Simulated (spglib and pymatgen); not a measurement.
An unreduced description of a crystal follows.

```yaml
crystal:
  lattice:
    - [-11.65465, 0.00000, 0.00000]
    - [0.00000, 4.04971, -10.19723]
    - [0.00000, -4.04971, 0.00000]
  atoms:
    - { symbol: Ir, position: [0.20762, 0.40480, 0.77214] }
    - { symbol: Ir, position: [0.06064, 0.90480, 0.77214] }
    - { symbol: Ir, position: [0.56064, 0.62600, 0.49334] }
    - { symbol: Ir, position: [0.70762, 0.12600, 0.49334] }
    - { symbol: Sc, position: [0.90391, 0.13830, 0.00564] }
    - { symbol: Sc, position: [0.08462, 0.67416, 0.04150] }
    - { symbol: Sc, position: [0.68364, 0.35664, 0.22398] }
    - { symbol: Sc, position: [0.86435, 0.89250, 0.25984] }
    - { symbol: Sc, position: [0.78203, 0.59554, 0.96288] }
    - { symbol: Sc, position: [0.58462, 0.85664, 0.22398] }
    - { symbol: Sc, position: [0.48623, 0.09554, 0.96288] }
    - { symbol: Sc, position: [0.18364, 0.17416, 0.04150] }
    - { symbol: Sc, position: [0.40391, 0.39250, 0.25984] }
    - { symbol: Sc, position: [0.28203, 0.93526, 0.30260] }
    - { symbol: Sc, position: [0.98623, 0.43526, 0.30260] }
    - { symbol: Sc, position: [0.36435, 0.63830, 0.00564] }
    - { symbol: Si, position: [0.42954, 0.82273, 0.69007] }
    - { symbol: Si, position: [0.33872, 0.20807, 0.57541] }
    - { symbol: Si, position: [0.56253, 0.50159, 0.86893] }
    - { symbol: Si, position: [0.22633, 0.76462, 0.63196] }
    - { symbol: Si, position: [0.20573, 0.52921, 0.39655] }
    - { symbol: Si, position: [0.72633, 0.76618, 0.63352] }
    - { symbol: Si, position: [0.83872, 0.32273, 0.69007] }
    - { symbol: Si, position: [0.04193, 0.26462, 0.63196] }
    - { symbol: Si, position: [0.54193, 0.26618, 0.63352] }
    - { symbol: Si, position: [0.92954, 0.70807, 0.57541] }
    - { symbol: Si, position: [0.70573, 0.00159, 0.86893] }
    - { symbol: Si, position: [0.06253, 0.02921, 0.39655] }
```

**Question.** Determine the space group and list the independent atoms.

**Answer.** Orthorhombic, point group mmm, Pearson symbol oP28; the primitive cell holds 28 atoms. Sites, in one of the equivalent choices of origin:

Space group Pnma (No. 62); a = 11.655 Å, b = 4.050 Å, c = 10.197 Å, α = β = γ = 90.00°

```csv
atom,site,symmetry,x,y,z
Sc,4c,.m.,0.0198,0.2500,0.8771
Sc,4c,.m.,0.1021,0.2500,0.5801
Sc,4c,.m.,0.2005,0.7500,0.3412
Si,4c,.m.,0.3216,0.2500,0.4862
Si,4c,.m.,0.3422,0.2500,0.2508
Si,4c,.m.,0.0454,0.2500,0.3073
Ir,4c,.m.,0.1765,0.2500,0.1106
```

The structure is the DFT-relaxed one (GGA, GGA+U or r2SCAN) of Materials Project entry mp-1194432. Analysis: spglib and pymatgen, 0.01 Å.
